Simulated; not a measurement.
Breaking a bond: C₂, singlet.

- CASSCF(8,8)/def2-SVP

The active space was taken from AVAS on the full valence shells. The lowest solution found at each distance is kept, so the active orbitals can change their character along the curve. Natural occupation numbers of the active orbitals:

```csv
R / Å,occupations
0.92,1.99 1.95 1.95 1.28 0.72 0.05 0.05 0.01
1.00,1.99 1.94 1.94 1.37 0.63 0.06 0.06 0.01
1.08,1.99 1.93 1.93 1.44 0.56 0.08 0.08 0.01
1.11,1.99 1.92 1.92 1.47 0.53 0.08 0.08 0.01
1.19,1.99 1.90 1.90 1.52 0.47 0.10 0.10 0.01
1.22,1.98 1.89 1.89 1.54 0.45 0.11 0.11 0.01
1.25,1.98 1.89 1.89 1.56 0.44 0.12 0.12 0.01
1.26,1.98 1.88 1.88 1.56 0.43 0.12 0.12 0.01
1.35,1.98 1.86 1.86 1.60 0.39 0.15 0.15 0.02
1.36,1.98 1.85 1.85 1.61 0.39 0.15 0.15 0.02
1.45,1.98 1.82 1.82 1.64 0.36 0.18 0.18 0.02
1.54,1.97 1.79 1.79 1.67 0.33 0.21 0.21 0.02
```

The scan ran from 0.92 to 4.98 Å; beyond the distances shown full CI changes its symmetry label. The natural occupations jump between 1.87 and 2.03 Å in the active space behind CASSCF(8,8).
